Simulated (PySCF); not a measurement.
Gas-phase reaction: H₂SiNH + SiH₂Cl → NH + SiH₄ + SiCl

Computed with PySCF (xtb for GFN2) and rigid-rotor harmonic-oscillator thermochemistry at 1 bar. † marks an energy on the PBE0/def2-TZVP geometry and frequencies; other levels use their own. Open shells (unrestricted): SiH₂Cl (multiplicity 2), NH (multiplicity 3), SiCl (multiplicity 2); the rest are closed-shell singlets. GFN2 has no spin-polarisation term. Spin-orbit splitting is ignored; it lowers the true energy and changes the entropy of SiCl. H₂SiNH, SiH₂Cl: computed as isolated molecules; such fragments, hydroxides, amides, oligomers or adducts are transient or little studied in the gas.

| level | ΔH°(298 K), kJ |
|---|---|
| BLYP/def2-TZVP† | ? |
| GFN2-xTB | 658 |
| HF/def2-TZVP† | ? |
| M06-2X/def2-TZVP† | ? |
| PBE/def2-SVP | 351 |
| PBE/def2-TZVP† | 360 |
| PBE0/def2-QZVP† | 336 |
| r2SCAN/def2-TZVP† | ? |
| ωB97X-V/def2-TZVP† | 336 |

**Question.** Complete the blanks.

**Answer.** 
- BLYP/def2-TZVP†, ΔH°(298 K), kJ: 334
- HF/def2-TZVP†, ΔH°(298 K), kJ: 138
- M06-2X/def2-TZVP†, ΔH°(298 K), kJ: 342
- r2SCAN/def2-TZVP†, ΔH°(298 K), kJ: 348
